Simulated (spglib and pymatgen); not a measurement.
**KSO$_{3}$: a form to analyse**

A powder of KSO$_{3}$ is trigonal.

Simulated powder pattern, Ag Kα, λ = 0.560885 Å (kinematic, ideal powder, no thermal factors, no anomalous dispersion; the 18 strongest lines at most, above 1 %, up to 2θ = 30°):

```csv
2θ (°),I/Imax (%)
6.39,16
6.62,99
8.38,100
9.21,36
10.95,37
11.35,28
11.48,56
12.22,75
12.58,14
13.81,19
14.23,26
14.43,25
14.74,14
15.42,15
15.88,22
16.79,20
17.49,28
22.81,15
```

Question: Index the lines and give the lattice centring and cell parameters.

Answer: Centring P, a = b = 9.712 Å, c = 6.276 Å, α = β = 90.00°, γ = 120.00°. Lines: 6.39° (1 0 -1 1)+(0 1 -1 1), 6.62° (1 1 -2 0), 8.38° (1 1 -2 1), 9.21° (0 2 -2 1)+(2 0 -2 1), 10.95° (0 1 -1 2)+(1 0 -1 2), 11.35° (2 1 -3 1)+(1 2 -3 1), 11.48° (3 0 -3 0), 12.22° (1 1 -2 2), 12.58° (3 0 -3 1)+(0 3 -3 1), 13.81° (3 1 -4 0), 14.23° (2 2 -4 1), 14.43° (1 2 -3 2)+(2 1 -3 2), 14.74° (3 1 -4 1)+(1 3 -4 1), 15.42° (3 0 -3 2)+(0 3 -3 2), 15.88° (1 0 -1 3)+(0 1 -1 3), 16.79° (1 1 -2 3), 17.49° (3 2 -5 1)+(2 3 -5 1), 22.81° (4 2 -6 2)+(2 4 -6 2). The structure behind the pattern has space group P321 (No. 150); the lines alone need not fix it.

Coordinates from mp-541581 of the Materials Project (computed, not measured). Analysis: spglib and pymatgen, 0.01 Å.
